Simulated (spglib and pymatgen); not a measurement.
V₂CdO₆: a form to analyse

Space group Pbcn (No. 60); a = 14.3822 Å, b = 5.8552 Å, c = 4.9697 Å, α = β = γ = 90.00°

```tsv
atom	site	symmetry	x	y	z
V	8d	1	0.3325	0.1827	0.2788
Cd	4c	.2.	0.0000	0.2180	0.2500
O	8d	1	0.2462	0.3491	0.1060
O	8d	1	0.5901	0.3803	0.1132
O	8d	1	0.1063	0.4220	0.4816
```

Problem. Compute the powder pattern for Cu Kα radiation (λ = 1.54184 Å).

Solution. Simulated powder pattern, Cu Kα, λ = 1.54184 Å (kinematic, ideal powder, no thermal factors, no anomalous dispersion; the 30 strongest lines at most, above 1 %, up to 2θ = 90°):

```json
[
 {"2θ (°)": "12.31", "I/Imax (%)": "11", "hkl": "(200)"},
 {"2θ (°)": "23.99", "I/Imax (%)": "13", "hkl": "(310)"},
 {"2θ (°)": "24.29", "I/Imax (%)": "13", "hkl": "(111)"},
 {"2θ (°)": "30.06", "I/Imax (%)": "100", "hkl": "(311)"},
 {"2θ (°)": "30.54", "I/Imax (%)": "15", "hkl": "(020)"},
 {"2θ (°)": "33.04", "I/Imax (%)": "2.9", "hkl": "(220)"},
 {"2θ (°)": "35.59", "I/Imax (%)": "4.3", "hkl": "(021)"},
 {"2θ (°)": "36.15", "I/Imax (%)": "9.9", "hkl": "(002)+(121)"},
 {"2θ (°)": "37.52", "I/Imax (%)": "5.5", "hkl": "(600)"},
 {"2θ (°)": "39.33", "I/Imax (%)": "7.3", "hkl": "(511)"},
 {"2θ (°)": "39.70", "I/Imax (%)": "5.8", "hkl": "(420)"},
 {"2θ (°)": "40.41", "I/Imax (%)": "5.5", "hkl": "(321)"},
 {"2θ (°)": "44.31", "I/Imax (%)": "3.5", "hkl": "(402)"},
 {"2θ (°)": "48.03", "I/Imax (%)": "10", "hkl": "(022)"},
 {"2θ (°)": "49.12", "I/Imax (%)": "9.0", "hkl": "(620)"},
 {"2θ (°)": "49.77", "I/Imax (%)": "3.7", "hkl": "(222)"},
 {"2θ (°)": "50.49", "I/Imax (%)": "6.7", "hkl": "(330)"},
 {"2θ (°)": "50.53", "I/Imax (%)": "3.3", "hkl": "(711)"},
 {"2θ (°)": "50.65", "I/Imax (%)": "4.4", "hkl": "(131)"},
 {"2θ (°)": "52.68", "I/Imax (%)": "11", "hkl": "(621)"},
 {"2θ (°)": "53.09", "I/Imax (%)": "13", "hkl": "(602)"},
 {"2θ (°)": "53.98", "I/Imax (%)": "6.7", "hkl": "(331)"},
 {"2θ (°)": "61.28", "I/Imax (%)": "11", "hkl": "(313)"},
 {"2θ (°)": "62.49", "I/Imax (%)": "6.9", "hkl": "(622)"},
 {"2θ (°)": "63.14", "I/Imax (%)": "11", "hkl": "(911)"},
 {"2θ (°)": "63.66", "I/Imax (%)": "6.0", "hkl": "(332)"},
 {"2θ (°)": "64.65", "I/Imax (%)": "3.1", "hkl": "(023)"},
 {"2θ (°)": "66.60", "I/Imax (%)": "3.3", "hkl": "(041)"},
 {"2θ (°)": "79.03", "I/Imax (%)": "4.4", "hkl": "(641)"},
 {"2θ (°)": "86.17", "I/Imax (%)": "3.7", "hkl": "(913)"}
]
```

Structure: Materials Project mp-556313, relaxed with DFT. Worked out with spglib and pymatgen to 0.01 Å.
